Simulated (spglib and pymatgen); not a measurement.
Input:

```cif
data_Ca2IrO6Pt
_chemical_formula_sum 'Ca2 Ir1 Pt1 O6'
_space_group_name_H-M_alt 'P 1'
_space_group_IT_number 1
_cell_length_a 5.21506
_cell_length_b 5.21506
_cell_length_c 7.41422
_cell_angle_alpha 90.209
_cell_angle_beta 90.209
_cell_angle_gamma 35.819
loop_
_space_group_symop_operation_xyz
  'x, y, z'
loop_
_atom_site_label
_atom_site_type_symbol
_atom_site_fract_x
_atom_site_fract_y
_atom_site_fract_z
_atom_site_occupancy
Ca1 Ca 0.25054 0.25054 0.25393 1
Ca2 Ca 0.74946 0.74946 0.74607 1
Ir1 Ir 0.00000 0.00000 0.50000 1
Pt1 Pt 0.00000 0.00000 0.00000 1
O1 O 0.62943 0.62943 0.04475 1
O2 O 0.37057 0.37057 0.95525 1
O3 O 0.62452 0.62452 0.44968 1
O4 O 0.37548 0.37548 0.55032 1
O5 O 0.91864 0.91864 0.25324 1
O6 O 0.08136 0.08136 0.74676 1
```

Problem. Determine the space group and list the independent atoms.

Solution. Monoclinic, point group 2/m, Pearson symbol mS20; the primitive cell holds 10 atoms. Sites, in one of the equivalent choices of origin:

Space group C2/m (No. 12); a = 9.9247 Å, b = 3.2074 Å, c = 7.4142 Å, α = γ = 90.00°, β = 90.22°

| atom | site | symmetry | x | y | z |
|---|---|---|---|---|---|
| Ca | 4i | m | 0.2505 | 0.0000 | 0.2539 |
| Ir | 2c | 2/m | 0.5000 | 0.5000 | 0.5000 |
| Pt | 2a | 2/m | 0.0000 | 0.0000 | 0.0000 |
| O | 4i | m | 0.1294 | 0.5000 | 0.0448 |
| O | 4i | m | 0.3755 | 0.0000 | 0.5503 |
| O | 4i | m | 0.0814 | 0.0000 | 0.7468 |

The structure is the DFT-relaxed one (GGA, GGA+U or r2SCAN) of Materials Project entry mp-1227402. (spglib and pymatgen; tolerance 0.01 Å.)
